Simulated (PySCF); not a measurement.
A family of related molecules: binary hydrides. Gas-phase values, no solvent. Strings in code marks are SMILES.

All values below come from PySCF with PBE-D3(BJ)/def2-TZVP // PBE0-D3(BJ)/def2-TZVP. Delta-SCF ions had no search for a lower state. 

A: `[GeH4]`
B: `S`
C: `[MgH2]`
D: `Br`
E: `[BeH2]`
F: `[NaH]`

Q: A design calls for the lowest vertical ionisation energy (Delta-SCF) in this set. Which member fits?

A: F (7.36 eV); next is C (9.40 eV).
